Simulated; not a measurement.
**Convergence study of the k-point mesh for CaO (I4mm, 2 atoms in the cell)**

```
CaO
1.0
    0.00000     2.41222     2.41222
    2.41222     0.00000     2.41222
    2.41222     2.41222     0.00000
Ca O
1 1
Cartesian
  0.00000   0.00000   0.05000
  2.41222   2.41222   2.41222
```

Level of theory: PBE (plane waves, PAW).

Base settings: basis.ecutwfc = 420 eV; kpoints.mp_grid.grid = 9 9 9; hamiltonian.xc = pbe; hamiltonian.pseudopotentials = {kind: paw} (the program's default PAW files); scf.occupations.method = fermi_dirac; scf.occupations.width = 0.02 eV.

The second cell is the first with its lattice scaled by 0.98.

Only quantities that move along the ladder and can be compared are tabulated.

The count of work is k-points × plane waves × bands × iterations; it is no time. 

The starting cell has typed, rounded lattice constants, without a prior relaxation at this level. Its lattice was rescaled by up to half a per cent. One atom was moved a little off its site on purpose. The program's pressure includes its estimate of the finite-basis (Pulay) stress.

```tsv
kpoints.mp_grid.grid	free energy less the last step's (meV/atom)	energy of the compressed cell less the first (meV/atom)	pressure (GPa)	largest difference of a force vector from the last step's (eV/Å)	gap on the mesh (eV)	count of work / last
2 2 2	153.81	28.77	1.90	0.202	3.406	0.0029
3 3 3	14.32	22.37	0.73	0.023	4.120	0.0043
4 4 4	2.06	20.91	0.56	0.004	3.660	0.0094
5 5 5	0.18	20.96	0.53	0.001	3.845	0.015
6 6 6	0.02	20.87	0.52	0.000	3.666	0.025
7 7 7	0.04	20.86	0.52	0.000	3.758	0.034
8 8 8	0.05	20.81	0.52	0.000	3.666	0.050
9 9 9	-0.01	20.87	0.52	0.000	3.722	0.072
10 10 10	0.02	20.84	0.52	0.000	3.666	0.086
11 11 11	-0.02	20.85	0.52	0.000	3.704	0.11
12 12 12	0.02	20.80	0.52	0.000	3.666	0.14
14 14 14	0.02	20.81	0.52	0.000	3.666	0.21
15 15 15	0.01	20.81	0.52	0.000	3.686	0.24
17 17 17	0.00	20.82	0.52	0.000	3.682	0.34
19 19 19	-0.01	20.84	0.52	0.000	3.679	0.46
21 21 21	0.00	20.82	0.52	0.000	3.677	0.61
23 23 23	0.00	20.82	0.52	0.000	3.675	0.79
25 25 25	0.00	20.82	0.52	0.000	3.674	1.0
```

Coarsest kpoints.mp_grid.grid that holds the pressure within 1 GPa of the last step, with all finer ones: 3 3 3, at 0.0043 of the last step's count of work; the step before is off by 1.4 GPa.

Coarsest kpoints.mp_grid.grid that holds the forces within 0.02 eV/Å of the last step, with all finer ones: 4 4 4, at 0.0094 of the last step's count of work; the step before is off by 0.023 eV/Å.

The energy difference between the two cells stays within 1 meV/atom of the last step's from 4 4 4 on, the total only from 5 5 5 on: much of the error is common to both cells and cancels.

The gap on the mesh jumps up and down from mesh to mesh; it is no smooth measure of convergence.

Keys are those of the program.
